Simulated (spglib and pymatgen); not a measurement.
Total pair distribution g(r) of the ideal crystal, all pairs weighted alike, broadened by a Gaussian of σ = 0.08 Å:

```tsv
r (Å)	g(r)
0.7	0.00
0.8	0.11
0.9	0.69
1.0	1.03
1.1	0.36
1.2	0.03
1.3	0.02
1.4	0.37
1.5	1.46
1.6	1.49
1.7	0.55
1.8	0.38
1.9	0.78
2.0	0.55
2.1	0.26
2.2	0.52
2.3	0.72
2.4	1.41
2.5	2.02
2.6	1.60
2.7	1.30
2.8	0.74
2.9	0.41
3.0	0.65
3.1	0.82
3.2	1.11
3.3	1.34
3.4	1.26
3.5	1.14
3.6	1.20
3.7	1.13
3.8	1.14
3.9	1.03
4.0	0.76
4.1	0.72
4.2	0.94
4.3	0.95
4.4	0.93
4.5	1.05
4.6	0.89
4.7	0.77
4.8	0.93
4.9	1.08
5.0	1.21
5.1	1.32
5.2	1.19
5.3	0.94
5.4	0.92
5.5	0.94
5.6	0.91
5.7	0.94
5.8	0.83
5.9	0.95
6.0	1.14
```

### Question
Pick the candidate that matches the pair distribution.
(A) Na3AlP2H2O9, C2/m (No. 12), a = 15.4362 Å, b = 7.1161 Å, c = 7.1394 Å, α = γ = 90.00°, β = 96.64°
(B) NaTaAl(PO4)3, R3c, hexagonal axes (No. 161), a = b = 8.5503 Å, c = 22.2246 Å, α = β = 90.00°, γ = 120.00°
(C) Na2AlSi3HO9, P-1 (No. 2), a = 7.2714 Å, b = 7.3445 Å, c = 8.7927 Å, α = 80.42°, β = 79.15°, γ = 64.46°

### Answer
A, Na3AlP2H2O9, C2/m (No. 12), a = 15.4362 Å, b = 7.1161 Å, c = 7.1394 Å, α = γ = 90.00°, β = 96.64°

Other candidates: NaTaAl(PO4)3, DFT-relaxed, Materials Project mp-2713437; Na2AlSi3HO9, DFT-relaxed, Materials Project mp-706617.

The structure is the DFT-relaxed one (GGA, GGA+U or r2SCAN) of Materials Project entry mp-707530. (spglib and pymatgen; tolerance 0.01 Å.)
